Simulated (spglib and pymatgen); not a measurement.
Data:

```cif
data_Ge8Li4Sr4
_chemical_formula_sum 'Li4 Sr4 Ge8'
_space_group_name_H-M_alt 'P 1'
_space_group_IT_number 1
_cell_length_a 7.17008
_cell_length_b 4.46120
_cell_length_c 11.55844
_cell_angle_alpha 90.000
_cell_angle_beta 90.000
_cell_angle_gamma 90.000
loop_
_space_group_symop_operation_xyz
  'x, y, z'
loop_
_atom_site_label
_atom_site_type_symbol
_atom_site_fract_x
_atom_site_fract_y
_atom_site_fract_z
_atom_site_occupancy
Li1 Li 0.12410 0.25000 0.44030 1
Li2 Li 0.87590 0.75000 0.55970 1
Li3 Li 0.37590 0.75000 0.94030 1
Li4 Li 0.62410 0.25000 0.05970 1
Sr1 Sr 0.13740 0.25000 0.14429 1
Sr2 Sr 0.86260 0.75000 0.85571 1
Sr3 Sr 0.36260 0.75000 0.64429 1
Sr4 Sr 0.63740 0.25000 0.35571 1
Ge1 Ge 0.46465 0.75000 0.16159 1
Ge2 Ge 0.53535 0.25000 0.83841 1
Ge3 Ge 0.03535 0.25000 0.66159 1
Ge4 Ge 0.96465 0.75000 0.33841 1
Ge5 Ge 0.30774 0.75000 0.35547 1
Ge6 Ge 0.69226 0.25000 0.64453 1
Ge7 Ge 0.19226 0.25000 0.85547 1
Ge8 Ge 0.80774 0.75000 0.14453 1
```

Find the space group, the conventional cell and the occupied Wyckoff positions.

Orthorhombic, point group mmm, Pearson symbol oP16; the primitive cell holds 16 atoms. Sites, in one of the equivalent choices of origin:

Space group Pnma (No. 62); a = 7.170 Å, b = 4.461 Å, c = 11.558 Å, α = β = γ = 90.00°

| atom | site | symmetry | x | y | z |
|---|---|---|---|---|---|
| Li | 4c | .m. | 0.1241 | 0.2500 | 0.4403 |
| Sr | 4c | .m. | 0.1374 | 0.2500 | 0.1443 |
| Ge | 4c | .m. | 0.0353 | 0.2500 | 0.6616 |
| Ge | 4c | .m. | 0.1923 | 0.2500 | 0.8555 |

Structure: Materials Project mp-13139, relaxed with DFT. By spglib and pymatgen, symprec 0.01 Å.
